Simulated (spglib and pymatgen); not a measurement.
**Zr6Be15Co8 in Fm-3m**

Space group Fm-3m (No. 225); a = b = c = 10.977 Å, α = β = γ = 90.00°

```tsv
atom	site	symmetry	x	y	z
Zr	24e	4m.m	0.0000	0.0000	0.2149
Be	32f	.3m	0.1790	0.1790	0.1790
Be	24d	m.mm	0.0000	0.2500	0.2500
Be	4b	m-3m	0.5000	0.5000	0.5000
Co	32f	.3m	0.3750	0.3750	0.3750
```

**Question.** Decompose the zone-centre vibrations into irreducible representations and say which are IR or Raman active.

**Answer.** Point group m-3m, 29 atoms in the primitive cell, 87 modes. Γ = 3A1g + 3Eg + 3T1g + 5T2g + 3A2u + 3Eu + 10T1u + 5T2u. Acoustic: T1u. IR active: 9T1u. Raman active: 3A1g + 3Eg + 5T2g. Silent: 3T1g + 3A2u + 3Eu + 5T2u. (Labels as in phonopy's character tables, standard setting.)

**Question.** State what symmetry allows for the dielectric, piezoelectric and elastic tensors.

**Answer.** 
* **Point group**: m-3m
* **Centre of inversion**: yes
* **Chiral (Sohncke) group**: no
* **Spontaneous polarisation**: forbidden
* **Dielectric tensor**: 1 independent; non-zero ε11, ε22, ε33
* **Piezoelectric tensor**: all zero
* **Elastic tensor**: 3 independent; non-zero C11, C12, C13, C22, C23, C33, C44, C55, C66

(Cartesian frame: a along x, b in the xy plane; Voigt indices.)

Structure: Materials Project mp-1207415, relaxed with DFT. Worked out with spglib and pymatgen to 0.01 Å.
